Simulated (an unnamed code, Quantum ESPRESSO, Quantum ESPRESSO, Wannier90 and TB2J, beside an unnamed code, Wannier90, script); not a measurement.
**TB2J couplings of V3Pt against the force theorem without a model**

How far can couplings from a Wannier model of V3Pt be trusted?

Program: Quantum ESPRESSO, Wannier90 and TB2J, beside the unnamed code. Level of theory: PBE, plane waves, collinear spins. Results are calculated unless marked as measured.

**1. The structure**

It takes space group Pm-3m (No. 221, cubic). The conventional cell has a = 3.918 Å, b = 3.918 Å, c = 3.918 Å, α = 90.00°, β = 90.00°, γ = 90.00°. V has 4 Pt at 2.77 Å and 8 V at 2.77 Å nearest. Pt has 12 V at 2.77 Å nearest. Farther neighbours are not listed.

The cell is taken from the Crystallography Open Database. 

**2. The magnetic state**

Isotropic couplings come from the two spin channels of a collinear state, so this run has no spin–orbit coupling. It also sets the energy scale for the windows.

Starting order: parallel moments.

The input, scf.in:

```
&control
  calculation = 'scf', prefix = 'w', outdir = './tmp', pseudo_dir = './pseudo'
/
&system
  ibrav = 0, nat = 4, ntyp = 2
  ecutwfc = 63
  occupations = 'smearing', smearing = 'fd', degauss = 0.003675
  nbnd = 55
  nspin = 2
  starting_magnetization(1) = 0.173
  starting_magnetization(2) = 0.050
/
&electrons
  conv_thr = 1e-09, mixing_beta = 0.4, mixing_mode = 'TF', electron_maxstep = 100
/
CELL_PARAMETERS angstrom
 3.91800000 0.00000000 0.00000000
 0.00000000 3.91800000 0.00000000
 0.00000000 0.00000000 3.91800000
ATOMIC_SPECIES
 V 1.0 V.upf
 Pt 1.0 Pt.upf
ATOMIC_POSITIONS crystal
 V 0.00000000 0.50000000 0.50000000
 V 0.50000000 0.00000000 0.50000000
 V 0.50000000 0.50000000 0.00000000
 Pt 0.00000000 0.00000000 0.00000000
K_POINTS automatic
 4 4 4 0 0 0
```

The run is started by

```console
OMP_NUM_THREADS=1 mpirun -n 2 pw.x -nk 2 -in scf.in > scf.out
```

The program printed:

```text
[excerpt: banner, timings and solver notes left out]
Program PWSCF v.7.5 starts
     bravais-lattice index     =            0
     lattice parameter (alat)  =       7.4039  a.u.
     unit-cell volume          =     405.8728 (a.u.)^3
     number of atoms/cell      =            4
     number of atomic types    =            2
     number of electrons       =        57.00
     number of Kohn-Sham states=           55
     kinetic-energy cutoff     =      63.0000  Ry
     charge density cutoff     =     252.0000  Ry
     scf convergence threshold =      1.0E-09
     mixing beta               =       0.4000
     number of iterations used =            8  TF        mixing
     Exchange-correlation= PBE
                           (   1   4   3   4   0   0   0)
     celldm(1)=   7.403947  celldm(2)=   0.000000  celldm(3)=   0.000000
     celldm(4)=   0.000000  celldm(5)=   0.000000  celldm(6)=   0.000000
     crystal axes: (cart. coord. in units of alat)
               a(1) = (   1.000000   0.000000   0.000000 )
               a(2) = (   0.000000   1.000000   0.000000 )
               a(3) = (   0.000000   0.000000   1.000000 )
     reciprocal axes: (cart. coord. in units 2 pi/alat)
               b(1) = (  1.000000  0.000000  0.000000 )
               b(2) = (  0.000000  1.000000  0.000000 )
               b(3) = (  0.000000  0.000000  1.000000 )
     PseudoPot. # 1 for V  read from file:
     ./pseudo/V.upf
     Pseudo is Norm-conserving + core correction, Zval = 13.0
     Generated using ONCVPSP code by D. R. Hamann
     PseudoPot. # 2 for Pt read from file:
     ./pseudo/Pt.upf
     Pseudo is Norm-conserving + core correction, Zval = 18.0
     Generated using ONCVPSP code by D. R. Hamann
     atomic species   valence    mass     pseudopotential
     V                13.00     1.00000     V ( 1.00)
     Pt               18.00     1.00000     Pt( 1.00)
     Starting magnetic structure
     atomic species   magnetization
     V               0.173
     Pt              0.050
     48 Sym. Ops., with inversion, found
   Cartesian axes
     site n.     atom                  positions (alat units)
         1        V      tau(   1) = (   0.0000000   0.5000000   0.5000000  )
         2        V      tau(   2) = (   0.5000000   0.0000000   0.5000000  )
         3        V      tau(   3) = (   0.5000000   0.5000000   0.0000000  )
[... cut ...]
    15.9834  16.6277  16.7753  17.2476  17.4106  17.4410  17.5986  18.3635
    19.2953  19.4708  19.4999  19.5386  19.5834  20.1511  22.3889  22.5278
    24.0584  25.5915  28.3078  28.8985  31.8759  31.9598  32.3384  32.6300
    33.5604  34.2220  35.7019  36.2720  37.4439  37.4684  37.7701
          k = 0.2500-0.5000-0.5000 (  3412 PWs)   bands (ev):
   -81.6777 -46.6526 -46.6526 -46.6525 -35.7635 -35.7635 -35.7611 -20.7590
   -20.6979 -20.6404 -20.6404 -20.3848 -20.3848 -20.3480 -20.3321 -20.2793
    12.5113  12.7394  12.7843  12.7843  13.8476  14.4040  15.8531  15.8531
    16.2673  16.7647  16.9041  16.9041  16.9748  17.6387  17.6387  17.8897
    19.1999  19.3097  19.3097  19.8733  20.2060  20.4198  20.9870  20.9870
    24.5559  26.7056  26.7260  26.7260  32.7907  32.7907  32.8741  32.8785
    35.4632  35.4632  35.6471  36.1655  37.4792  37.4792  37.9331
          k =-0.5000-0.5000-0.5000 (  3448 PWs)   bands (ev):
   -81.6786 -46.6536 -46.6536 -46.6536 -35.7652 -35.7652 -35.7652 -20.8281
   -20.6933 -20.6933 -20.6933 -20.3317 -20.3317 -20.3317 -20.2790 -20.2790
    12.3643  12.3643  12.3643  12.6147  14.2369  14.2369  16.5270  16.5270
    16.5270  17.4576  17.4576  17.4576  17.5590  17.5590  17.5590  17.8205
    19.5270  19.5270  19.5440  19.5440  19.5440  20.3031  20.3031  20.3031
    23.0835  25.7307  25.7307  25.7307  32.8678  32.8678  32.8678  33.0592
    37.1295  37.1295  37.1295  38.0806  38.0806  38.0806  38.4315
     the Fermi energy is    17.1510 ev
!    total energy              =    -704.05924187 Ry
     estimated scf accuracy    <          9.2E-10 Ry
     smearing contrib. (-TS)   =      -0.00332797 Ry
     internal energy E=F+TS    =    -704.05591390 Ry
     The total energy is F=E-TS. E is the sum of the following terms:
     one-electron contribution =    -212.40168864 Ry
     hartree contribution      =     133.00417605 Ry
     xc contribution           =    -115.96603883 Ry
     ewald contribution        =    -508.69236247 Ry
     total magnetization       =     2.38 Bohr mag/cell
     absolute magnetization    =     2.39 Bohr mag/cell
     convergence has been achieved in  14 iterations
     XML data file, charge density, pseudopotentials, collected wavefunctions
     Called by init_run:
     Called by electrons:
     Called by c_bands:
     Called by *egterg:
     Called by h_psi:
                                        0.00s GPU  (     440 calls)
     General routines
     Parallel routines
=------------------------------------------------------------------------------=
   JOB DONE.
=------------------------------------------------------------------------------=
=------------------------------------------------------------------------------=
   JOB DONE.
=------------------------------------------------------------------------------=
```

It took 65 s on 2 MPI ranks of Arm Neoverse N1, shared host.

This step gave:

```
Fermi energy           : 17.15 eV
magnetization          : 2.38 μB
absolute magnetization : 2.39 μB
```

Spin moment in the sphere by atom:

```
atom  spin moment in the sphere (μB)
  V1                           0.687
  V2                           0.687
  V3                           0.687
 Pt4                           0.088
```

The run ends ferromagnetic; some typed moments changed sign, turned or fell under 0.15 μB.

**3. States on the Wannier mesh**

This interface needs every point of a uniform mesh, without symmetry, and many empty states for the outer window.

The input, nscf.in:

```
&control
  calculation = 'nscf', prefix = 'w', outdir = './tmp', pseudo_dir = './pseudo', verbosity = 'low'
/
&system
  ibrav = 0, nat = 4, ntyp = 2
  ecutwfc = 63
  occupations = 'smearing', smearing = 'fd', degauss = 0.003675
  nbnd = 90
  nspin = 2
  starting_magnetization(1) = 0.173
  starting_magnetization(2) = 0.050
  nosym = .true., noinv = .true.
/
&electrons
  conv_thr = 1e-09, mixing_beta = 0.4, mixing_mode = 'TF', electron_maxstep = 100, diago_full_acc = .true.
/
CELL_PARAMETERS angstrom
 3.91800000 0.00000000 0.00000000
 0.00000000 3.91800000 0.00000000
 0.00000000 0.00000000 3.91800000
ATOMIC_SPECIES
 V 1.0 V.upf
 Pt 1.0 Pt.upf
ATOMIC_POSITIONS crystal
 V 0.00000000 0.50000000 0.50000000
 V 0.50000000 0.00000000 0.50000000
 V 0.50000000 0.50000000 0.00000000
 Pt 0.00000000 0.00000000 0.00000000
K_POINTS crystal
27
 0.0000000000 0.0000000000 0.0000000000 0.03703704
 0.0000000000 0.0000000000 0.3333333333 0.03703704
 0.0000000000 0.0000000000 0.6666666667 0.03703704
 ... (the rest of the uniform mesh)
```

The run is started by

```console
OMP_NUM_THREADS=1 mpirun -n 2 pw.x -nk 2 -in nscf.in > nscf.out
```

The program printed:

```text
[excerpt: banner, timings and solver notes left out]
[banner, memory and clock lines left out]
     bravais-lattice index     =            0
     lattice parameter (alat)  =       7.4039  a.u.
     unit-cell volume          =     405.8728 (a.u.)^3
     number of atoms/cell      =            4
     number of atomic types    =            2
     number of electrons       =        57.00
     number of Kohn-Sham states=           90
     kinetic-energy cutoff     =      63.0000  Ry
     charge density cutoff     =     252.0000  Ry
[...]
41.7809  41.7809  43.3260  43.5136  43.9303  44.2154  44.2154  44.6173
    44.6173  47.8996  48.6245  48.6245  49.7428  49.7428  49.8878  51.5353
    51.5353  54.5718  55.2099  55.3600  56.1614  56.1614  56.8049  56.8049
    57.5821  57.5821  57.9626  58.2779  60.8447  61.4031  61.4031  62.2660
    62.2660  63.6270
     the Fermi energy is    17.1273 ev
     (compare with:    17.1510 eV, computed in scf)
     XML data file, pseudopotentials, collected wavefunctions
                                        0.00s GPU  (    1017 calls)
                                        0.00s GPU  (    1017 calls)
```

Wall time 3.2 min (2 MPI ranks).

**4. The interface to Wannier90, spin up**

Overlaps and projections are written for Wannier90; the same call with spin_component = 'down' serves the other channel.

The input, pw2wan.in:

```
&inputpp
  outdir = './tmp', prefix = 'w', seedname = 'w_up'
  write_mmn = .true., write_amn = .true., spin_component = 'up'
/
```

The run is started by

```console
OMP_NUM_THREADS=1 mpirun -n 2 pw2wannier90.x -in pw2wan.in > pw2wannier90_up.out
```

The program printed:

```text
[excerpt: banner, timings and solver notes left out]
[banner, memory and clock lines left out]
     Reading nscf_save data
     ./tmp/w.save/
     IMPORTANT: XC functional enforced from input :
     Exchange-correlation= PBE
                           (   1   4   3   4   0   0   0)
     Any further DFT definition will be discarded
     Please, verify this is what you really want
     Check: negative core charge=   -0.000002
     Reading collected, re-writing distributed wavefunctions
      Spin CASE ( up )
  Wannier mode is: standalone
  -----------------
  *** Reading nnkp
[...]
[... cut ...]
    0.000000    0.000000    0.000000  2  4  1    1.000000
    0.000000    0.000000    0.000000  2  5  1    1.000000
  Reading data about k-point neighbours
  All neighbours are found
  Opening pp-files
  *** Compute  A projections
  Number of local k points =       54
  AMN calculated
  ---------------
  *** Compute  M
  ---------------
  Number of local k points =       54
  MMN calculated
  *** Orbital terms are not computed
  *** SHC terms are not computed
  ----------------
  *** Write bands
  ----------------
  *** Plot info is not printed
  *** Parity info is not printed
  ------------
  *** Stop pp
  ------------
     Internal routines:
     Internal routines:
```

Run time: 34 s. Hardware: 2 MPI ranks.

**5. Subspace and localisation, spin up**

Wannier90 first disentangles the subspace, then fixes the gauge.

The input, w_up.win:

```
num_wann = 36
num_bands = 74
exclude_bands = 1-16
dis_win_max = 62.52
dis_froz_max = 19.15
dis_num_iter = 200
dis_conv_tol = 1e-7
dis_mix_ratio = 0.8
num_iter = 100
conv_tol = 1e-6
conv_window = 4
num_print_cycles = 50
guiding_centres = true
write_hr = true
write_xyz = true
begin projections
f=0.000000,0.500000,0.500000:s;p;d
f=0.500000,0.000000,0.500000:s;p;d
f=0.500000,0.500000,0.000000:s;p;d
f=0.000000,0.000000,0.000000:s;p;d
end projections
begin unit_cell_cart
ang
 3.91800000 0.00000000 0.00000000
 0.00000000 3.91800000 0.00000000
 0.00000000 0.00000000 3.91800000
end unit_cell_cart
begin atoms_frac
V 0.00000000 0.50000000 0.50000000
V 0.50000000 0.00000000 0.50000000
V 0.50000000 0.50000000 0.00000000
Pt 0.00000000 0.00000000 0.00000000
end atoms_frac
mp_grid = 3 3 3
begin kpoints
 0.0000000000 0.0000000000 0.0000000000
 0.0000000000 0.0000000000 0.3333333333
 0.0000000000 0.0000000000 0.6666666667
 ... (the rest of the uniform mesh)
end kpoints
```

The run is started by

```console
OMP_NUM_THREADS=1 mpirun -n 2 wannier90.x w_up > wannier90_up.out
```

The program printed:

```text
[excerpt: banners, tables of k-points and intermediate centres left out]
                                    SYSTEM
                                    ------
                              Lattice Vectors (Ang)
                    a_1     3.918000   0.000000   0.000000
                    a_2     0.000000   3.918000   0.000000
                    a_3     0.000000   0.000000   3.918000
                   Unit Cell Volume:      60.14414  (Ang^3)
                        Reciprocal-Space Vectors (Ang^-1)
                    b_1     1.603672   0.000000   0.000000
[...]
 All done: wannier90 exiting
```

Read from the output:

| Item | Value |
| --- | --- |
| gauge-invariant spread | 24.54 Å² |
| diagonal spread | 5.95e-4 Å² |
| off-diagonal spread | 5.897 Å² |
| total spread | 30.44 Å² |

Interpolated by postw90 (geninterp) along a path through the zone, the model misses the run's bands near the Fermi energy by 33 meV r.m.s. (306 meV at most).

**6. Subspace and localisation, spin down**

w_dn.win is the same file as w_up.win; the overlaps are those of the other spin channel.

The run is started by

```console
OMP_NUM_THREADS=1 mpirun -n 2 wannier90.x w_dn > wannier90_dn.out
```

The program printed:

```text
[excerpt: banners, tables of k-points and intermediate centres left out]
                                    SYSTEM
                                    ------
                              Lattice Vectors (Ang)
                    a_1     3.918000   0.000000   0.000000
                    a_2     0.000000   3.918000   0.000000
                    a_3     0.000000   0.000000   3.918000
                   Unit Cell Volume:      60.14414  (Ang^3)
                        Reciprocal-Space Vectors (Ang^-1)
                    b_1     1.603672   0.000000   0.000000
[...]
 All done: wannier90 exiting
```

Read from the output:

```
gauge-invariant spread : 24.75 Å²
diagonal spread        : 8.37e-4 Å²
off-diagonal spread    : 5.935 Å²
total spread           : 30.68 Å²
```

Interpolated by postw90 (geninterp) along a path through the zone, the model misses the run's bands near the Fermi energy by 24 meV r.m.s. (166 meV at most).

[end of part 1 of 2]

[Logs and program files are shortened in this print: banners, set-up blocks, solver, clock and traceback lines can be left out without a mark of their own.]

[Logs are printed without paths, hosts, clocks, repeated set-up lines and the standing remarks that a program may print on its own settings, such as how far it seeks lower states.]

[Hosts, paths, dates, database ids (printed as entryN), source tags and the programs' standing remarks are cut or masked in the printed files.]

[Where a cell is said to come from a database of computed structures, the database is the Materials Project.]

[Lattice constants of own cells that a recipe calls measured were typed without a cited source.]
